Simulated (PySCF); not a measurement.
Ge₂H₅, SMILES [GeH3][GeH2], multiplicity 2.

The structure is a stationary point at TPSSh-D3(BJ)/def2-TZVP. The isomer is the one that the SMILES or the coordinates give; other isomers of the formula were not compared.

Calculation: TPSSh-D3(BJ)/def2-TZVP (PySCF 2.14.0).

Frequencies are harmonic and unscaled.

```csv
mode,ν (cm⁻¹),IR (km/mol),moving atoms (share of kinetic energy)
1,101,0.1,H 99 %
2,258,0.2,Ge 98 %
3,363,13.6,H 99 %
4,383,13.4,H 98 %
5,549,18.7,H 93 %
6,563,0.5,H 93 %
7,784,359.8,H 97 %
8,860,16.5,H 98 %
9,883,32.3,H 99 %
10,885,41.2,H 99 %
11,2090,118.3,H 99 %
12,2117,110.2,H 98 %
13,2120,96.9,H 99 %
14,2153,87.9,H 99 %
15,2160,141.0,H 98 %
```
